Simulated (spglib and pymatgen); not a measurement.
This cell was written in a non-standard basis with a shifted origin.

```cif
data_H6B6K2
_chemical_formula_sum 'B6 H6 K2'
_space_group_name_H-M_alt 'P 1'
_space_group_IT_number 1
_cell_length_a 6.29315
_cell_length_b 10.90005
_cell_length_c 6.29315
_cell_angle_alpha 73.221
_cell_angle_beta 60.000
_cell_angle_gamma 125.264
loop_
_space_group_symop_operation_xyz
  'x, y, z'
loop_
_atom_site_label
_atom_site_type_symbol
_atom_site_fract_x
_atom_site_fract_y
_atom_site_fract_z
_atom_site_occupancy
B1 B 0.54166 0.32736 0.51469 1
B2 B 0.71702 0.05248 0.06445 1
B3 B 0.99190 0.05248 0.78957 1
B4 B 0.26678 0.32736 0.51469 1
B5 B 0.26678 0.32736 0.78957 1
B6 B 0.99190 0.05248 0.06445 1
H1 H 0.94876 0.46306 0.24329 1
H2 H 0.85620 0.91678 0.33585 1
H3 H 0.30992 0.91678 0.33585 1
H4 H 0.85620 0.91678 0.78957 1
H5 H 0.40248 0.46306 0.24329 1
H6 H 0.40248 0.46306 0.78957 1
K1 K 0.87934 0.43992 0.78957 1
K2 K 0.37934 0.93992 0.78957 1
```

Question: Determine the space group and list the independent atoms.

Answer: Cubic, point group m-3m, Pearson symbol cF56; the primitive cell holds 14 atoms. Sites, in one of the equivalent choices of origin:

Space group Fm-3m (No. 225); a = b = c = 8.8999 Å, α = β = γ = 90.00°

| atom | site | symmetry | x | y | z |
|---|---|---|---|---|---|
| K | 8c | -43m | 0.2500 | 0.2500 | 0.2500 |
| B | 24e | 4m.m | 0.0000 | 0.0000 | 0.1374 |
| H | 24e | 4m.m | 0.0000 | 0.0000 | 0.2731 |

The structure is the DFT-relaxed one (GGA, GGA+U or r2SCAN) of Materials Project entry mp-23950. (spglib and pymatgen; tolerance 0.01 Å.)
